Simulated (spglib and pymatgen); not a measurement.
This cell was written in a non-standard basis with a shifted origin.

```xyz
8
Lattice="-8.3874 0.4125 0.7818 4.4709 6.3551 -5.1821 -2.1538 3.1694 -4.1853" Properties=species:S:1:pos:R:3 pbc="T T T"
Cu    -1.5471     2.1754    -1.6427
Cu    -0.4729     8.9997    -8.5685
Cu     0.6040     7.4150    -6.4758
Cu    -2.6241     3.7601    -3.7354
Eu    -6.9007     1.8239    -1.0773
P     -6.9668     3.8947    -3.3221
P     -4.5176     9.2775    -8.2000
P     -5.7422     6.5861    -5.7610
```

### Question
Determine the space group and list the independent atoms.

### Answer
Tetragonal, point group 4/mmm, Pearson symbol tP8; the primitive cell holds 8 atoms. Sites, in one of the equivalent choices of origin:

Space group P4/mmm (No. 123); a = b = 4.0126 Å, c = 7.4182 Å, α = β = γ = 90.00°

```
atom  site  symmetry       x       y       z
----  ----  --------  ------  ------  ------
Eu      1b     4/mmm  0.0000  0.0000  0.5000
Cu      4i      2mm.  0.0000  0.5000  0.1751
P       1a     4/mmm  0.0000  0.0000  0.0000
P       2h       4mm  0.5000  0.5000  0.3474
```

The structure is the DFT-relaxed one (GGA, GGA+U or r2SCAN) of Materials Project entry mp-1079564. Worked out with spglib and pymatgen to 0.01 Å.
